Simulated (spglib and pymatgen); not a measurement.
Space group Pc (No. 7); a = 6.5966 Å, b = 7.5714 Å, c = 11.8408 Å, α = γ = 90.00°, β = 123.76°

```csv
atom,site,symmetry,x,y,z
Sn,2a,1,0.8596,0.1362,0.0575
Sn,2a,1,0.2847,0.6042,0.0405
P,2a,1,0.4987,0.3555,0.3114
P,2a,1,0.4884,0.1367,0.1819
S,2a,1,0.1424,0.4310,0.2131
S,2a,1,0.6842,0.5509,0.2903
S,2a,1,0.3406,0.2480,0.9969
S,2a,1,0.8327,0.0475,0.2670
S,2a,1,0.2792,0.0496,0.6931
S,2a,1,0.6511,0.7321,0.0016
```

Question: Decompose the zone-centre vibrations into irreducible representations and say which are IR or Raman active.

Answer: Point group m, 20 atoms in the primitive cell, 60 modes. Γ = 30A' + 30A''. Acoustic: 2A' + A''. IR active: 28A' + 29A''. Raman active: 28A' + 29A''. Silent: none. (Labels as in phonopy's character tables, standard setting.)

The structure is the DFT-relaxed one (GGA, GGA+U or r2SCAN) of Materials Project entry mp-13923. Analysis: spglib and pymatgen, 0.01 Å.
